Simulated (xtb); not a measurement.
H$_{2}$I$_{2}$Si, charge -1, doublet, from a rough starting geometry (a state made from the parent by changing its charge; the spin is typed, not shown lowest); xtb 6.7.1 with GFN2-xTB.

Input for xtb:
```
$ xtb mol.xyz --gfn 2 --chrg -1 --uhf 1 --opt vtight --json

# file mol.xyz
5

Si    -0.00087039    -0.20113448     0.01912942
I      2.06004528     1.21460116    -0.06244472
I     -2.02850392     1.17285983    -0.03189974
H     -0.01865821    -1.02447736     1.32005668
H     -0.00402010    -1.07946580    -1.19785545
```

Output, abridged:

```
   ID    Z sym.   atoms
    1   14 Si     1
    2   53 I      2, 3
    3    1 H      4, 5

           -------------------------------------------------
          |                Calculation Setup                |
           -------------------------------------------------

           -------------------------------------------------
          |                 G F N 2 - x T B                 |
           -------------------------------------------------

          ...................................................
          :                      SETUP                      :
          :.................................................:
          :  # basis functions                  32          :
          :  # atomic orbitals                  29          :
          :  # shells                           11          :
          :  # electrons                        21          :
          :  max. iterations                   250          :
          :  Hamiltonian                  GFN2-xTB          :
          :  restarted?                      false          :
          :  GBSA solvation                  false          :
          :  PC potential                    false          :
          :  electronic temp.          300.0000000     K    :
          :  accuracy                    1.0000000          :
          :  -> integral cutoff          0.2500000E+02      :
          :  -> integral neglect         0.1000000E-07      :
          :  -> SCF convergence          0.1000000E-05 Eh   :
          :  -> wf. convergence          0.1000000E-03 e    :
          :  Broyden damping             0.4000000          :
          :  net charge                         -1          :
          :  unpaired electrons                  1          :
          ...................................................

 iter      E             dE          RMSdq      gap      omega  full diag
   1    -10.5954385 -0.105954E+02  0.103E+01    0.17       0.0  T
   2    -10.6118200 -0.163816E-01  0.707E+00    0.25       1.0  T
   3    -10.6162670 -0.444700E-02  0.368E+00    0.39       1.0  T
   4    -10.6163873 -0.120262E-03  0.187E+00    0.52       1.0  T
   5    -10.6153627  0.102461E-02  0.184E+00    0.49       1.0  T
   6    -10.6182389 -0.287621E-02  0.122E+00    0.52       1.0  T
   7    -10.6188522 -0.613315E-03  0.547E-01    0.52       1.0  T
   8    -10.6190093 -0.157090E-03  0.157E-01    0.53       1.0  T
   9    -10.6190168 -0.757071E-05  0.978E-02    0.53       1.0  T
  10    -10.6190189 -0.201307E-05  0.407E-02    0.53       1.1  T
  11    -10.6190211 -0.220771E-05  0.180E-02    0.53       2.5  T
  12    -10.6190214 -0.378332E-06  0.148E-02    0.53       3.0  T
  13    -10.6190215 -0.960731E-07  0.927E-03    0.53       4.8  T
  14    -10.6190216 -0.189239E-07  0.405E-03    0.53      11.1  T
  15    -10.6190216 -0.304435E-08  0.134E-03    0.53      33.3  T
  16    -10.6190216  0.103681E-08  0.120E-03    0.53      37.2  T
  17    -10.6190216 -0.152063E-08  0.182E-04    0.53     245.4  T
  18    -10.6190216 -0.543032E-11  0.671E-05    0.53     666.2  T

   *** convergence criteria satisfied after 18 iterations ***

         :::::::::::::::::::::::::::::::::::::::::::::::::::::
         ::                     SUMMARY                     ::
         :::::::::::::::::::::::::::::::::::::::::::::::::::::
         :: total energy             -10.591163962223 Eh    ::
         :: gradient norm              0.097090454867 Eh/a0 ::
         :: HOMO-LUMO gap              0.527704864832 eV    ::
         ::.................................................::
         :: SCC energy               -10.619020430450 Eh    ::
         :: -> isotropic ES            0.117732285263 Eh    ::
         :: -> anisotropic ES         -0.013209057417 Eh    ::
         :: -> anisotropic XC         -0.020135323319 Eh    ::
         :: -> dispersion             -0.006057886657 Eh    ::
         :: repulsion energy           0.027856468227 Eh    ::
[...]
 * total energy  :   -10.6461825 Eh     change       -0.1959087E-02 Eh
 * total energy  :   -10.6504594 Eh     change       -0.4276844E-02 Eh
 * total energy  :   -10.6495847 Eh     change        0.8746520E-03 Eh
 * total energy  :   -10.6529023 Eh     change       -0.3317565E-02 Eh
 * total energy  :   -10.6528098 Eh     change        0.9244831E-04 Eh
 * total energy  :   -10.6533666 Eh     change       -0.5567339E-03 Eh
 * total energy  :   -10.6534191 Eh     change       -0.5251546E-04 Eh
 * total energy  :   -10.6534499 Eh     change       -0.3083429E-04 Eh
 * total energy  :   -10.6534780 Eh     change       -0.2810917E-04 Eh
 * total energy  :   -10.6534822 Eh     change       -0.4154161E-05 Eh
 * total energy  :   -10.6534826 Eh     change       -0.3891362E-06 Eh
 * total energy  :   -10.6534826 Eh     change       -0.7048664E-08 Eh
   *** GEOMETRY OPTIMIZATION CONVERGED AFTER 18 ITERATIONS ***
         :: total energy             -10.653482567865 Eh    ::
[...]
         1        2.0000           -0.5554852             -15.1155
         2        2.0000           -0.5373442             -14.6219
         3        2.0000           -0.5031431             -13.6912
         4        2.0000           -0.2926255              -7.9627
         5        2.0000           -0.2604830              -7.0881
         6        2.0000           -0.2482841              -6.7562
         7        2.0000           -0.2345316              -6.3819
         8        2.0000           -0.2343525              -6.3771
         9        2.0000           -0.2315882              -6.3018
        10        2.0000           -0.2312523              -6.2927
        11        1.0000           -0.1409804              -3.8363 (HOMO)
        12                         -0.0206644              -0.5623 (LUMO)
        13                         -0.0024130              -0.0657
        14                          0.0413548               1.1253
        15                          0.1117434               3.0407
        16                          0.1166603               3.1745
        17                          0.1463930               3.9836
        18                          0.2458718               6.6905
        19                          0.2458720               6.6905
        20                          0.2489021               6.7730
        21                          0.2491685               6.7802
        22                          0.2718039               7.3962
       ...                                ...                  ...
        29                          0.9263210              25.2065
      -------------------------------------------------------------
                  HL-Gap            0.1203161 Eh            3.2740 eV
             Fermi-level           -0.1334694 Eh           -3.6319 eV

     #   Z          covCN         q      C6AA      α(0)
     1  14 Si       3.458     0.395   105.293    19.969
     2  53 I        0.809    -0.536   413.438    35.102
     3  53 I        0.809    -0.536   413.448    35.102
     4   1 H        0.920    -0.161     8.302     4.506
     5   1 H        0.920    -0.161     8.303     4.506

 Mol. C6AA /au·bohr⁶  :       3201.255565
 Mol. C8AA /au·bohr⁸  :     245767.000805
 Mol. α(0) /au        :         99.185082

Wiberg/Mayer (AO) data.
largest (>0.10) Wiberg bond orders for each atom

 ---------------------------------------------------------------------------
     #   Z sym  total        # sym  WBO       # sym  WBO       # sym  WBO
 ---------------------------------------------------------------------------
     1  14 Si   3.143 --     4 H    0.879     5 H    0.879     2 I    0.693
                             3 I    0.692
     2  53 I    0.749 --     1 Si   0.693
     3  53 I    0.748 --     1 Si   0.692
     4   1 H    0.973 --     1 Si   0.879
     5   1 H    0.973 --     1 Si   0.879
 ---------------------------------------------------------------------------

Topologies differ in total number of bonds
Writing topology from bond orders to xtbtopo.mol

molecular dipole:
                 x           y           z       tot (Debye)
 q only:       -0.003      -0.563       0.002
   full:       -0.004      -1.318       0.029       3.352
molecular quadrupole (traceless):
                xx          xy          yy          xz          yz          zz
 q only:      -26.271       0.042      13.282       0.180      -0.028      12.988
  q+dip:      -44.866       0.067      21.425       0.313       0.036      23.441
   full:      -43.056       0.064      20.358       0.301       0.048      22.698

optimized geometry written to: xtbopt.xyz

           -------------------------------------------------
          | TOTAL ENERGY              -10.653482567865 Eh   |
          | GRADIENT NORM               0.000024484352 Eh/α |
          | HOMO-LUMO GAP               3.273966707411 eV   |
           -------------------------------------------------

normal termination of xtb
```
